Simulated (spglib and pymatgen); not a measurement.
K2H4Pt: tetragonal, a = 5.7491 Å, b = 5.7491 Å, c = 7.7224 Å, α = 90.00°, β = 90.00°, γ = 90.00°.

### Question
Compute d for (132) and (3 3 -1) and their interplanar angle.

### Answer
d(132) = 1.645 Å, d(3 3 -1) = 1.335 Å, angle between normals 43.7°; both lie in the zone [-9 7 -6].

### Question
Give the spacings of the planes (2 -1 -1) and (210) and the angle between them.

### Answer
d(2 -1 -1) = 2.439 Å, d(210) = 2.571 Å, angle between normals 55.3°; both lie in the zone [1 -2 4].

### Question
Compute d for (101) and (2 -1 0) and their interplanar angle.

### Answer
d(101) = 4.611 Å, d(2 -1 0) = 2.571 Å, angle between normals 44.2°; both lie in the zone [1 2 -1].

Structure: Materials Project mp-1223664, relaxed with DFT. Worked out with spglib and pymatgen to 0.01 Å.
